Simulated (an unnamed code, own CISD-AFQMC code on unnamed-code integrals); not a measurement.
HBCl, SMILES `[BH-]Cl` (excited triplet) (charge -1, multiplicity 3). This triplet is an excited state, 0.53 eV above the relaxed singlet at the level composite: frozen-core CCSD(T) with HF/aug-cc-pVQZ and the correlation energy extrapolated as X^-3 from aug-cc-pVTZ and aug-cc-pVQZ, plus CCSDT(Q) minus CCSD(T) in aug-cc-pVDZ // PBE0-D3(BJ)/def2-TZVPD (unnamed code).

Cartesian coordinates (Å):
```xyz
3

B     -0.2796     0.4615     0.0000
Cl     1.4679    -0.1302     0.0000
H     -1.1883    -0.3313     0.0000
```
Charge -1, spin multiplicity 3.

Frozen-core correlation energies in aug-cc-pVDZ at a geometry from PBE0-D3(BJ)/def2-TZVPD, on an HF energy of -484.72884 Ha (<S^2> = 2.01). Wave-function levels are from the unnamed code, the walk from an own CISD-AFQMC code on the unnamed code integrals (time step 0.005/Ha, trial state from CCSD amplitudes, largest double 0.03).

| level | correlation energy (mHa) |
|---|---|
| MP2 | -223.0 |
| CCSD | -248.0 |
| CCSD(T) | -255.5 |
| CCSDT(Q) | -256.9 |

Problem. What correlation energy does phaseless AFQMC give, and where does it lie among these levels?

Solution. -256.6 ± 0.2 mHa (one standard error). AFQMC minus each level: MP2 -33.6 mHa, CCSD -8.6 mHa, CCSD(T) -1.1 mHa, CCSDT(Q) +0.3 mHa.
